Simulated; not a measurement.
One hop of interstitial Li in silicon, charge +1 (Li moves farthest, from the lowest site run), by climbing-image NEB in supercells of different size; the k-point mesh changes with the cell. All values below come from PBE, PAW (plane waves to 420 eV). Static nuclei, no finite-size correction. Saddle orders were checked for a part of the study's bands only and are not shown. Charge states are imposed.

```csv
Cell and mesh,Hop (Å),Neighbours at the saddle,Barrier (eV)
"64 sites, 3×3×3 shifted, single points at the band's geometries",2.37,6 Si at 2.37 Å,0.60
"216 sites, 2×2×2 shifted, single points at the band's geometries",2.37,6 Si at 2.37 Å,(withheld)
```

Complete the blanks.


- 216 sites, 2×2×2 shifted, single points at the band's geometries, Barrier (eV): 0.59

From the smallest to the largest cell the barrier changes by -0.01 eV.
